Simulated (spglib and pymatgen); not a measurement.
Space group Pm (No. 6); a = 9.6519 Å, b = 5.6496 Å, c = 9.6565 Å, α = γ = 90.00°, β = 119.55°

| atom | site | symmetry | x | y | z |
|---|---|---|---|---|---|
| K | 1a | m | 0.5371 | 0.0000 | 0.6662 |
| K | 1a | m | 0.5366 | 0.0000 | 0.1650 |
| K | 1b | m | 0.4640 | 0.5000 | 0.3811 |
| K | 1b | m | 0.4645 | 0.5000 | 0.8794 |
| Co | 1a | m | 0.9802 | 0.0000 | 0.4474 |
| Co | 1b | m | 0.0173 | 0.5000 | 0.7152 |
| Co | 1a | m | 0.9829 | 0.0000 | 0.9484 |
| Co | 1b | m | 0.0210 | 0.5000 | 0.2160 |
| H | 2c | 1 | 0.8062 | 0.1394 | 0.5724 |
| H | 2c | 1 | 0.8058 | 0.1397 | 0.0702 |
| H | 2c | 1 | 0.1955 | 0.3611 | 0.5168 |
| H | 2c | 1 | 0.1939 | 0.3603 | 0.0149 |
| P | 1a | m | 0.2085 | 0.0000 | 0.2766 |
| P | 1a | m | 0.2094 | 0.0000 | 0.7764 |
| P | 1b | m | 0.7887 | 0.5000 | 0.8150 |
| P | 1b | m | 0.7916 | 0.5000 | 0.3165 |
| O | 1a | m | 0.1774 | 0.0000 | 0.4181 |
| O | 1a | m | 0.1776 | 0.0000 | 0.9187 |
| O | 1b | m | 0.8234 | 0.5000 | 0.4891 |
| O | 1b | m | 0.8190 | 0.5000 | 0.9871 |
| O | 1a | m | 0.3877 | 0.0000 | 0.3356 |
| O | 1a | m | 0.3894 | 0.0000 | 0.8388 |
| O | 1b | m | 0.6091 | 0.5000 | 0.6969 |
| O | 1b | m | 0.6120 | 0.5000 | 0.1998 |
| O | 1a | m | 0.7900 | 0.0000 | 0.5039 |
| O | 1a | m | 0.7873 | 0.0000 | 0.0015 |
| O | 1b | m | 0.2156 | 0.5000 | 0.4671 |
| O | 1b | m | 0.2104 | 0.5000 | 0.9633 |
| O | 2c | 1 | 0.1232 | 0.2197 | 0.1627 |
| O | 2c | 1 | 0.1270 | 0.2204 | 0.6637 |
| O | 2c | 1 | 0.8720 | 0.2791 | 0.7838 |
| O | 2c | 1 | 0.8759 | 0.2804 | 0.2860 |

Problem. Do the factor-group analysis of the Γ-point phonons.

Solution. Point group m, 40 atoms in the primitive cell, 120 modes. Γ = 72A' + 48A''. Acoustic: 2A' + A''. IR active: 70A' + 47A''. Raman active: 70A' + 47A''. Silent: none. (Labels as in phonopy's character tables, standard setting.)

Problem. Can this crystal be polar, piezoelectric or chiral, and how many independent tensor components has it?

Solution. 
* **Point group**: m
* **Centre of inversion**: no
* **Chiral (Sohncke) group**: no
* **Spontaneous polarisation**: allowed, components x, z
* **Dielectric tensor**: 4 independent; non-zero ε11, ε22, ε33, ε13
* **Piezoelectric tensor**: 10 independent; non-zero d11, d12, d13, d15, d24, d26, d31, d32, d33, d35
* **Elastic tensor**: 13 independent; non-zero C11, C12, C13, C15, C22, C23, C25, C33, C35, C44, C46, C55, C66

(Cartesian frame: b along y, a along x; Voigt indices.)

Coordinates from mp-643954 of the Materials Project (computed, not measured). Worked out with spglib and pymatgen to 0.01 Å.
